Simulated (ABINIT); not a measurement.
Planning a run of ABINIT 10.8.3 on MgO (Fm-3m). The input:

```
acell 3*1.0 Angstrom
rprim 
  -0.000000000000 2.097001392700 2.097001392700
  2.097001392700 -0.000000000000 2.097001392700
  2.097001392700 2.097001392700 -0.000000000000
ntypat 2
znucl 12 8
natom 2
typat 1 2
xred 
  0.000000000000 0.000000000000 0.000000000000
  0.500000000000 0.500000000000 0.500000000000
pp_dirpath "pseudos"
pseudos "Mg.upf, O.upf"
ecut 38
ngkpt 6 6 6
nshiftk 1
shiftk 0 0 0
kptopt 1
chksymbreak 0
istwfk *1
occopt 1
irdwfk 1
optdriver 4
nband 96
gwcalctyp 10
ecutsigx 38
symsigma 1
nkptgw 16
kptgw 
  0.0000000000 0.0000000000 0.0000000000
  0.1666666667 0.0000000000 0.0000000000
  0.3333333333 0.0000000000 0.0000000000
  0.5000000000 0.0000000000 0.0000000000
  0.1666666667 0.1666666667 0.0000000000
  0.3333333333 0.1666666667 0.0000000000
  0.5000000000 0.1666666667 0.0000000000
  -0.3333333333 0.1666666667 0.0000000000
  -0.1666666667 0.1666666667 0.0000000000
  0.3333333333 0.3333333333 0.0000000000
  0.5000000000 0.3333333333 0.0000000000
  -0.3333333333 0.3333333333 0.0000000000
  0.5000000000 0.5000000000 0.0000000000
  0.5000000000 0.3333333333 0.1666666667
  -0.3333333333 0.3333333333 0.1666666667
  -0.3333333333 0.5000000000 0.1666666667
bdgw 
  1 15
  1 15
  1 15
  1 15
  1 15
  1 15
  1 15
  1 15
  1 15
  1 15
  1 15
  1 15
  1 15
  1 15
  1 15
  1 15
ecuteps 9
irdscr 1
ppmodel 1
indata_prefix "in"
outdata_prefix "out"
tmpdata_prefix "tmp"
```

```sh
OMP_NUM_THREADS=1 mpirun -n 4 abinit run.abi > log
```

**Question.** How long will it take on 4 MPI ranks of Arm Neoverse V1, shared host, and how much memory?

It took 12 min; on shared hardware allow 5.8 min to 23 min. Peak host memory was 1.1 GiB.

[Paths, hosts, dates, memory and timing lines, banners, echoed tables and standing remarks are left out of the program output.]

[Logs are printed without paths, hosts, clocks, repeated set-up lines and the standing remarks that a program may print on its own settings, such as how far it seeks lower states.]

[Runs of the session that timed out or met a known fault of the program may be left out.]

[Hosts, paths, dates, database ids (printed as entryN), source tags and the programs' standing remarks are cut or masked in the printed files.]

[G0W0 gaps are taken among the corrected bands and points alone; a level outside them can change the order at an edge.]

[Where the unnamed code stands beside ABINIT at settings called matched, ABINIT's density can come from a denser mesh and the files from another edition; pairs whose starting gaps differed by over 0.03 eV were left out, so agreement reads better than it is.]
